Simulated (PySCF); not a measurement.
Gas-phase reaction: H2S2 = S + H2S

Computed with PySCF and rigid-rotor harmonic-oscillator thermochemistry at 1 bar. † marks an energy on the PBE0/def2-TZVP geometry and frequencies. MP2 and CCSD(T) freeze the core. Open shells (unrestricted): S (multiplicity 3, electronic degeneracy 9); the rest are closed-shell singlets. Spin-orbit splitting is ignored; it lowers the true energy and changes the entropy of S. No R ln 2 is added for the mirror-image form of H2S2. MP2 isn't extrapolated to the basis-set limit; its ΔH°(298 K) is 182.2 kJ in def2-SVP and 233.2 kJ in def2-TZVPP. CCSD(T) isn't extrapolated to the basis-set limit; its ΔH°(298 K) is 175.2 kJ in def2-SVP and 218.2 kJ in def2-TZVPP. The harmonic model lacks anharmonicity and excited electronic states, which grow with temperature; levels with a mode under 35 cm⁻¹ are left out. Internal rotation in H2S2 is treated as a harmonic vibration of one conformer, which makes the entropy rough.

```json
[
 {"level": "CCSD(T)/def2-SVP†", "ΔE electronic, kJ": "179", "ΔH°(298 K), kJ": "175", "ΔS°(298 K), J/K": "125", "ΔG°(600 K), kJ": "100"},
 {"level": "HF/def2-TZVP†", "ΔE electronic, kJ": "106", "ΔH°(298 K), kJ": "102", "ΔS°(298 K), J/K": "125", "ΔG°(600 K), kJ": "27"},
 {"level": "MP2/def2-SVP†", "ΔE electronic, kJ": "186", "ΔH°(298 K), kJ": "182", "ΔS°(298 K), J/K": "125", "ΔG°(600 K), kJ": "107"},
 {"level": "PBE/def2-TZVP†", "ΔE electronic, kJ": "269", "ΔH°(298 K), kJ": "265", "ΔS°(298 K), J/K": "125", "ΔG°(600 K), kJ": "190"},
 {"level": "r2SCAN/def2-TZVP†", "ΔE electronic, kJ": "255", "ΔH°(298 K), kJ": "251", "ΔS°(298 K), J/K": "125", "ΔG°(600 K), kJ": "175"},
 {"level": "LDA/def2-TZVP†", "ΔE electronic, kJ": "332", "ΔH°(298 K), kJ": "328", "ΔS°(298 K), J/K": "125", "ΔG°(600 K), kJ": "253"},
 {"level": "ωB97X-V/def2-TZVP†", "ΔE electronic, kJ": "255", "ΔH°(298 K), kJ": "251", "ΔS°(298 K), J/K": "125", "ΔG°(600 K), kJ": "175"}
]
```
ΔH° is lowest at HF/def2-TZVP† and highest at LDA/def2-TZVP†. No reference value is set beside these.
